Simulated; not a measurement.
CCl2F2, charge -1, doublet, at the geometry of the source list (a state made from the parent by changing its charge; the spin is typed, not shown lowest) (a gas-phase anion, which may not be bound at this level); the program with PBE0/STO-3G.

The program was given this input:
Input for the program:
```yaml
crystal:
  periodic: [false, false, false]
  atoms:
    - {symbol: F, position_ang: [-0.06370000, -0.92590000, -1.02210000]}
    - {symbol: C, position_ang: [-0.00730000, -0.08000000, 0.00410000]}
    - {symbol: F, position_ang: [-0.09460000, -0.81350000, 1.11140000]}
    - {symbol: Cl, position_ang: [-1.37300000, 1.04080000, -0.07470000]}
    - {symbol: Cl, position_ang: [1.53870000, 0.77860000, -0.01870000]}
basis:
  gaussian:
    orbitals: STO-3G
hamiltonian:
  xc: pbe0
total_charge: -1
magnetization: {spin_polarized: true, initial_magnetization: 1}
accuracy: high
```

What does the program print? Leave out banner, timings and long lists.


```
Functional definition: PBE0
655 factors; integrals over basis functions are off by at most 5.4e-8 eV
mean field evaluation 1: about -31130.5745 eV, gradient 1.6e1 eV
mean field evaluation 2: about -31131.6622 eV, gradient 1.4e1 eV
mean field evaluation 4: about -31132.9750 eV, gradient 3.1e-1 eV
mean field evaluation 8: about -31133.0262 eV, gradient 3.4e-3 eV
mean field evaluation 16: about -31133.0262 eV, gradient 7.4e-8 eV
mean field -31133.02617964 eV, -1144.1176093788 hartree, gradient 7.8e-8 eV, S^2 0.751440; 0 other end points of the search recorded, 0 dependent functions left out
reference -31133.02618065 eV, -1144.1176094158 hartree; 30, 29 occupied and 3, 4 virtual orbitals, 655 factors
Total energy: -31133.02618065 eV, -1144.1176094158 hartree
```
